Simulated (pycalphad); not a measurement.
All values are pycalphad results on the COST 507 light-alloy database (1999) (1 atm), not direct measurements. The database dates from 1999; later assessments differ in places, in temperatures and in the compounds included. Diffusion is slow at the low end, where real alloys seldom reach equilibrium.

Molar enthalpy of Ti-33.12Fe (wt.%) in equilibrium (SER reference):

```json
[
 {"T (°C)": "1877", "H (kJ/mol)": "69.58", "phases": "LIQUID"},
 {"T (°C)": "1802", "H (kJ/mol)": "66.12", "phases": "LIQUID"},
 {"T (°C)": "1727", "H (kJ/mol)": "62.65", "phases": "LIQUID"},
 {"T (°C)": "1652", "H (kJ/mol)": "59.19", "phases": "LIQUID"},
 {"T (°C)": "1577", "H (kJ/mol)": "55.73", "phases": "LIQUID"},
 {"T (°C)": "1502", "H (kJ/mol)": "52.31", "phases": "LIQUID"},
 {"T (°C)": "1427", "H (kJ/mol)": "48.98", "phases": "LIQUID"},
 {"T (°C)": "1352", "H (kJ/mol)": "45.76", "phases": "LIQUID"},
 {"T (°C)": "1277", "H (kJ/mol)": "42.66", "phases": "LIQUID"},
 {"T (°C)": "1202", "H (kJ/mol)": "39.68", "phases": "LIQUID"},
 {"T (°C)": "1127", "H (kJ/mol)": "36.81", "phases": "LIQUID"},
 {"T (°C)": "1052", "H (kJ/mol)": "23.45", "phases": "BCC_A2 + FETI"},
 {"T (°C)": "977", "H (kJ/mol)": "20.66", "phases": "BCC_A2 + FETI"},
 {"T (°C)": "902", "H (kJ/mol)": "17.98", "phases": "BCC_A2 + FETI"},
 {"T (°C)": "827", "H (kJ/mol)": "15.39", "phases": "BCC_A2 + FETI"},
 {"T (°C)": "752", "H (kJ/mol)": "12.88", "phases": "BCC_A2 + FETI"},
 {"T (°C)": "677", "H (kJ/mol)": "10.44", "phases": "BCC_A2 + FETI"},
 {"T (°C)": "602", "H (kJ/mol)": "8.06", "phases": "BCC_A2 + FETI"},
 {"T (°C)": "527", "H (kJ/mol)": "2.79", "phases": "FETI + HCP_A3"},
 {"T (°C)": "452", "H (kJ/mol)": "0.57", "phases": "FETI + HCP_A3"},
 {"T (°C)": "377", "H (kJ/mol)": "-1.59", "phases": "FETI + HCP_A3"},
 {"T (°C)": "302", "H (kJ/mol)": "-3.70", "phases": "FETI + HCP_A3"},
 {"T (°C)": "227", "H (kJ/mol)": "-5.76", "phases": "FETI + HCP_A3"}
]
```

Cooling from 1127 °C to 1052 °C, across the freezing range, releases 13.4 kJ/mol, or 266 J/g. The slope is 38 J/(mol K) in the liquid and 37 J/(mol K) just below the solidus, where it includes any heat of precipitation. Liquidus 1098 °C, solidus 1076 °C. Changes were sought between steps of 75 K, so a narrower field can be missed.

Database names, with the compositions (at.%) that they take in these runs: FETI: Ti 50 Fe 50. BCC_A2 is bcc; HCP_A3 is hcp.
